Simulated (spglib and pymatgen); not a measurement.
The cell below is in an arbitrary setting: basis, origin, orientation and order of atoms are not standard.

```cif
data_H4Li4Rh
_chemical_formula_sum 'H4 Li4 Rh1'
_space_group_name_H-M_alt 'P 1'
_space_group_IT_number 1
_cell_length_a 4.84987
_cell_length_b 8.79582
_cell_length_c 6.21958
_cell_angle_alpha 135.000
_cell_angle_beta 50.118
_cell_angle_gamma 90.000
loop_
_space_group_symop_operation_xyz
  'x, y, z'
loop_
_atom_site_label
_atom_site_type_symbol
_atom_site_fract_x
_atom_site_fract_y
_atom_site_fract_z
_atom_site_occupancy
H1 H 0.51168 0.22816 0.11760 1
H2 H 0.51168 0.36074 0.78042 1
H3 H 0.51168 0.55957 0.64784 1
H4 H 0.51168 0.02933 0.25018 1
Li1 Li 0.51168 0.68020 0.05522 1
Li2 Li 0.51168 0.07399 0.61430 1
Li3 Li 0.51168 0.90870 0.84280 1
Li4 Li 0.51168 0.51491 0.28372 1
Rh1 Rh 0.51168 0.29445 0.44901 1
```

Question: What is the symmetry of this crystal? Give space group, standard cell and sites.

Answer: Tetragonal, point group 4/m, Pearson symbol tI18; the primitive cell holds 9 atoms. Sites, in one of the equivalent choices of origin:

Space group I4/m (No. 87); a = 6.2196 Å, b = 6.2196 Å, c = 4.0889 Å, α = 90.00°, β = 90.00°, γ = 90.00°

```
atom  site  symmetry       x       y       z
----  ----  --------  ------  ------  ------
Li      8h       m..  0.2205  0.3857  0.0000
H       8h       m..  0.2651  0.0663  0.0000
Rh      2a     4/m..  0.0000  0.0000  0.0000
```

The structure is the DFT-relaxed one (GGA, GGA+U or r2SCAN) of Materials Project entry mp-27797. Analysis: spglib and pymatgen, 0.01 Å.
